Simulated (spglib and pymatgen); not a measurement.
Space group Pnma (No. 62); a = 10.463 Å, b = 3.481 Å, c = 12.174 Å, α = 90.00°, β = 90.00°, γ = 90.00°

```csv
atom,site,symmetry,x,y,z
Ba,4c,.m.,0.2471,0.7500,0.3509
Tb,4c,.m.,0.0745,0.7500,0.1109
Tb,4c,.m.,0.4224,0.2500,0.1095
O,4c,.m.,0.4300,0.2500,0.4256
O,4c,.m.,0.0187,0.2500,0.7174
O,4c,.m.,0.1160,0.2500,0.4820
O,4c,.m.,0.2097,0.2500,0.1602
```

List the strongest reflections for Cu Kα radiation (λ = 1.54184 Å).

Simulated powder pattern, Cu Kα, λ = 1.54184 Å (kinematic, ideal powder, no thermal factors, no anomalous dispersion; the 30 strongest lines at most, above 1 %, up to 2θ = 90°):

| 2θ (°) | I/Imax (%) | hkl |
|---|---|---|
| 22.41 | 6.2 | (202) |
| 26.64 | 7.7 | (011) |
| 27.99 | 6.9 | (111) |
| 29.35 | 47 | (004) |
| 29.52 | 100 | (302) |
| 30.59 | 5.6 | (104) |
| 30.80 | 69 | (112) |
| 30.86 | 33 | (210) |
| 31.74 | 6.1 | (211) |
| 35.03 | 17 | (113) |
| 37.24 | 8.0 | (311) |
| 40.30 | 6.3 | (114) |
| 42.95 | 7.0 | (313) |
| 43.10 | 29 | (214) |
| 43.27 | 20 | (410) |
| 43.93 | 6.0 | (411) |
| 48.10 | 7.9 | (206) |
| 52.15 | 15 | (306) |
| 52.47 | 12 | (600) |
| 52.59 | 15 | (020) |
| 52.96 | 15 | (116) |
| 53.14 | 20 | (414) |
| 53.25 | 15 | (512) |
| 61.26 | 12 | (604) |
| 61.36 | 12 | (024) |
| 61.46 | 26 | (322) |
| 70.26 | 7.4 | (712) |
| 77.23 | 9.6 | (326) |
| 77.49 | 7.5 | (620) |
| 84.93 | 9.8 | (624) |

The structure is the DFT-relaxed one (GGA, GGA+U or r2SCAN) of Materials Project entry mp-18258. Worked out with spglib and pymatgen to 0.01 Å.
